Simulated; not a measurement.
# 1T-PbS2 monolayer in a perpendicular field, part 3 of 3

What dipole does a perpendicular field induce in the 1T-PbS2 monolayer, and does the gap follow? A positive field points along +c.

Plane-wave DFT, PBE-D3(BJ), built-in PAW (set soft_1); PAW set soft_1.

So far, gap along the path (eV): step 3 (atoms held, field 0) 0.703; step 4 (field 0.1 V/Å) 0.703.

## Step 5: Atoms held, field -0.1 V/Å

input.yaml reads:

```yaml
crystal:
  lattice:
    - [3.8107195881, 0.0, 0.0]
    - [-1.9053597941, 3.30017997, 0.0]
    - [0.0, 0.0, 21.1055240549]
  atoms:
    - { symbol: S, position: [0.6666666667, 0.3333333333, 0.4264286438] }
    - { symbol: Pb, position: [0.0, 0.0, 0.5] }
    - { symbol: S, position: [0.3333333333, 0.6666666667, 0.5735713562] }
kpoints:
  mp_grid: { grid: [18, 18, 1] }
  band_path:
    path: [[0, 0, 0], [0.5, 0, 0], [0.33333333, 0.33333333, 0], [0, 0, 0]]
    npoints: 16
hamiltonian:
  xc: pbe
  dispersion: d3bj
  pseudopotentials: { kind: paw, paw: { folder: soft_1 } }
scf:
  occupations: { method: fermi_dirac, width: 0.02585 }
  convergence: { dr2_threshold: 1.0e-10 }
efield:
  axis: 3
  dipole_correction: true
  ramp_position: 0.9408
  ramp_width: 0.1185
  amplitude: -0.1
output:
  write_potential: true
  write_density: true
  volumetric_format: npy
```

Command:

```console
$ dft run input.yaml --threads 2 --pin off --max-ram 3072MiB --backend cpu --events-out ev --progress --plain --runs-dir out
```

Numbers of over 12 decimals in the logs are rounded to 6 here.

What it wrote:

```text
[...]
Crystal: 3 atoms, lattice volume = 265.424 Å³
Basis set: ecut = 420 eV, 5147 PW (Γ)
Bands: 17, of which v1, the nominal top of the filled ones, is band 13 counted from 1 (12 counted from 0)
Symmetry: 6 space group operations
k-points: 37 of 324 (time reversal used)
[...]
--- Band table (eV; the first three rows and the last of 37) ---
  k-point 0: bands = [... 9 lower, -3.6771, -3.6771, -3.1439, -3.1439, -1.9182, 0.5464, 2.3080, 2.3080]
  k-point 1: bands = [... 9 lower, -3.8967, -3.7438, -3.2857, -3.1369, -1.7797, 0.7218, 2.1900, 2.3706]
  k-point 2: bands = [... 9 lower, -3.9728, -3.9150, -3.6332, -3.1321, -1.5382, 1.1008, 2.0455, 2.5386]
  k-point 36: bands = [... 9 lower, -6.2406, -5.9084, -3.7102, -3.7007, -1.6196, 2.6006, 2.6049, 3.9794]
[key lines of the parts left out:]
SCF converged after 11 iterations
Free energy (F): -13713.484823 eV
Fermi energy:    -2.761039 eV
Dipole field:    D = -0.023489 V/Å  (p = -0.034454 e·Å, saw-weighted, corrected)
```

Elapsed: 13 s, on 2 threads of Arm Neoverse V2, shared host; peak memory 0.49 GiB.

The dipole is -0.0345 e·Å, and the gap 0.703 eV.

## Step 6: Response, atoms held

This step: plane-wave DFT, PBE-D3(BJ), built-in PAW (set soft_1); response to a field along the normal, atoms held; PAW set soft_1.

The dipoles give the slope, and the difference of two potentials shows where the field is screened.

This step gave:

```
equivalent conductor thickness p/(ε₀AE) : 4.957 Å
distance between the outer atoms        : 3.106 Å
```

Dipole of the cell against applied field:

```csv
applied field (V/Å),dipole of the cell (e·Å)
-0.1000,-0.0345
0.0000,6.0e-7
0.1000,0.0345
```

Local field over the applied field, running mean. From the potentials at -0.1 and 0.1 V/Å; running mean over 2.5 Å. Local field over applied field against z:

z (Å), local field over applied field and a bar:
```
     4.10      1.000 ##############################
     4.54      0.999 ##############################
     4.98      0.998 ##############################
     5.42      0.993 ##############################
     5.86      0.982 #############################
     6.30      0.955 #############################
     6.74      0.897 ###########################
     7.18      0.793 ########################
     7.62      0.652 ###################
     8.06      0.496 ##############
     8.50      0.338 #########
     8.94      0.203 #####
     9.38      0.111 ##
     9.82      0.065 #
    10.26      0.042 
    10.85      0.042 
    11.29      0.065 #
    11.73      0.111 ##
    12.16      0.203 #####
    12.60      0.338 #########
    13.04      0.496 ##############
    13.48      0.652 ###################
    13.92      0.793 ########################
    14.36      0.897 ###########################
    14.80      0.955 #############################
    15.24      0.982 #############################
    15.68      0.993 ##############################
    16.12      0.998 ##############################
    16.56      0.999 ##############################
    17.00      1.000 ##############################
```

Electrons, planar mean, per unit field. The induced electron density by z:

```
z (Å)  induced electron density (e/Å³ per V/Å)
 4.10                                   9.9e-7
 4.54                                   3.0e-6
 4.98                                   9.2e-6
 5.42                                   2.7e-5
 5.86                                   7.7e-5
 6.30                                   2.1e-4
 6.74                                   5.2e-4
 7.18                                  0.00122
 7.62                                  0.00248
 8.06                                  0.00357
 8.50                                  0.00253
 8.94                                  0.00111
 9.38                                   7.9e-4
 9.82                                  -5.0e-4
10.26                                  -4.3e-4
10.85                                   4.3e-4
11.29                                   5.0e-4
11.73                                  -7.9e-4
12.16                                 -0.00111
12.60                                 -0.00253
13.04                                 -0.00357
13.48                                 -0.00248
13.92                                 -0.00122
14.36                                  -5.2e-4
14.80                                  -2.1e-4
15.24                                  -7.7e-5
15.68                                  -2.7e-5
16.12                                  -9.2e-6
16.56                                  -3.0e-6
17.00                                  -9.9e-7
```

The smaller of the gaps on the path and on the k-mesh, counted as 0 under 0.03 eV. The gap stays at 0.703 eV for applied field from -0.1 to 0.1 V/Å.

By hand: between -0.1 and 0.1 V/Å the dipole changes by 0.06891 e·Å, a slope of 0.3445 e·Å²/V. A perfect conductor of thickness t has p = ε₀AEt, so t = 180.95 × 0.3445 / 12.576 = 4.96 Å (e/ε₀ = 180.95 V·Å, A in Å²).

The induced dipole is that of a conductor 4.96 Å thick.

## Step 7: Summary of results

* gap without field: 0.703 eV
* ionisation energy, upper face: 6.71 eV
* electron affinity, upper face: 6.01 eV
* equivalent conductor thickness, atoms held: 4.96 Å

What this shows: The induced dipole equals that of a perfect conductor 4.96 Å thick, while the outer atoms lie 3.11 Å apart; an out-of-plane ε follows only once a thickness t is chosen, by 1 − 1/ε = 4.96 Å / t. The gap stays within 0.01 eV of 0.70 eV over the fields run, up to 0.1 V/Å in size. Semilocal functionals give gaps that are too small, and excitons are not included. Spin-orbit coupling is left out, which matters for the bands of elements this heavy.

[Logs are printed without paths, hosts, clocks, repeated set-up lines and the standing remarks that a program may print on its own settings, such as how far it seeks lower states.]

[Hosts, paths, dates, database ids (printed as entryN), source tags and the programs' standing remarks are cut or masked in the printed files.]

[Maps of the electrostatic potential energy from the program leave out the sawtooth potential of an applied field or a dipole correction, so their vacuum need not be flat; planar profiles and work functions include it.]
